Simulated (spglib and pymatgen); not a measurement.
## RbCu$_{2}$Br$_{3}$: one structure

```cif
data_Br12Cu8Rb4
_chemical_formula_sum 'Rb4 Cu8 Br12'
_space_group_name_H-M_alt 'Cmcm'
_space_group_IT_number 63
_space_group_name_Hall '-C 2c 2'
_cell_length_a 10.14772
_cell_length_b 12.83996
_cell_length_c 5.20152
_cell_angle_alpha 90.000
_cell_angle_beta 90.000
_cell_angle_gamma 90.000
loop_
_atom_site_label
_atom_site_type_symbol
_atom_site_symmetry_multiplicity
_atom_site_Wyckoff_symbol
_atom_site_fract_x
_atom_site_fract_y
_atom_site_fract_z
_atom_site_occupancy
Rb1 Rb 4 c 0.00000 0.29981 0.25000 1
Cu1 Cu 8 e 0.17187 0.00000 0.00000 1
Br1 Br 8 g 0.28923 0.12867 0.25000 1
Br2 Br 4 c 0.00000 0.10789 0.75000 1
```

Question: Compute the powder pattern for Cu Kα1 radiation (λ = 1.54056 Å).

Answer: Simulated powder pattern, Cu Kα1, λ = 1.54056 Å (kinematic, ideal powder, no thermal factors, no anomalous dispersion; the 30 strongest lines at most, above 1 %, up to 2θ = 90°):

```json
[
 {"2θ (°)": "11.10", "d (Å)": "7.961", "I/Imax (%)": "32", "hkl": "(110)"},
 {"2θ (°)": "13.78", "d (Å)": "6.420", "I/Imax (%)": "11", "hkl": "(020)"},
 {"2θ (°)": "22.31", "d (Å)": "3.981", "I/Imax (%)": "18", "hkl": "(220)"},
 {"2θ (°)": "22.53", "d (Å)": "3.944", "I/Imax (%)": "19", "hkl": "(130)"},
 {"2θ (°)": "28.21", "d (Å)": "3.161", "I/Imax (%)": "100", "hkl": "(221)"},
 {"2θ (°)": "28.38", "d (Å)": "3.143", "I/Imax (%)": "30", "hkl": "(131)"},
 {"2θ (°)": "32.30", "d (Å)": "2.769", "I/Imax (%)": "11", "hkl": "(311)"},
 {"2θ (°)": "33.75", "d (Å)": "2.654", "I/Imax (%)": "14", "hkl": "(330)"},
 {"2θ (°)": "34.46", "d (Å)": "2.601", "I/Imax (%)": "7.2", "hkl": "(002)"},
 {"2θ (°)": "35.35", "d (Å)": "2.537", "I/Imax (%)": "7.6", "hkl": "(400)"},
 {"2θ (°)": "37.27", "d (Å)": "2.410", "I/Imax (%)": "12", "hkl": "(022)"},
 {"2θ (°)": "44.25", "d (Å)": "2.045", "I/Imax (%)": "26", "hkl": "(350)"},
 {"2θ (°)": "44.47", "d (Å)": "2.036", "I/Imax (%)": "23", "hkl": "(312)"},
 {"2θ (°)": "44.81", "d (Å)": "2.021", "I/Imax (%)": "22", "hkl": "(042)"},
 {"2θ (°)": "45.54", "d (Å)": "1.990", "I/Imax (%)": "6.2", "hkl": "(440)"},
 {"2θ (°)": "45.81", "d (Å)": "1.979", "I/Imax (%)": "5.5", "hkl": "(061)"},
 {"2θ (°)": "48.45", "d (Å)": "1.877", "I/Imax (%)": "8.6", "hkl": "(242)"},
 {"2θ (°)": "49.39", "d (Å)": "1.844", "I/Imax (%)": "4.3", "hkl": "(261)"},
 {"2θ (°)": "49.67", "d (Å)": "1.834", "I/Imax (%)": "7.5", "hkl": "(530)"},
 {"2θ (°)": "50.19", "d (Å)": "1.816", "I/Imax (%)": "12", "hkl": "(402)"},
 {"2θ (°)": "50.72", "d (Å)": "1.798", "I/Imax (%)": "11", "hkl": "(152)"},
 {"2θ (°)": "52.90", "d (Å)": "1.729", "I/Imax (%)": "11", "hkl": "(531)"},
 {"2θ (°)": "53.71", "d (Å)": "1.705", "I/Imax (%)": "5.1", "hkl": "(171)"},
 {"2θ (°)": "54.19", "d (Å)": "1.691", "I/Imax (%)": "4.2", "hkl": "(600)"},
 {"2θ (°)": "57.97", "d (Å)": "1.590", "I/Imax (%)": "13", "hkl": "(223)"},
 {"2θ (°)": "68.40", "d (Å)": "1.370", "I/Imax (%)": "8.7", "hkl": "(372)"},
 {"2θ (°)": "71.62", "d (Å)": "1.317", "I/Imax (%)": "4.4", "hkl": "(571)"},
 {"2θ (°)": "72.65", "d (Å)": "1.300", "I/Imax (%)": "4.5", "hkl": "(004)"},
 {"2θ (°)": "85.41", "d (Å)": "1.136", "I/Imax (%)": "5.2", "hkl": "(752)"},
 {"2θ (°)": "89.16", "d (Å)": "1.097", "I/Imax (%)": "6.7", "hkl": "(354)"}
]
```

The structure is the DFT-relaxed one (GGA, GGA+U or r2SCAN) of Materials Project entry mp-567644. Analysis: spglib and pymatgen, 0.01 Å.
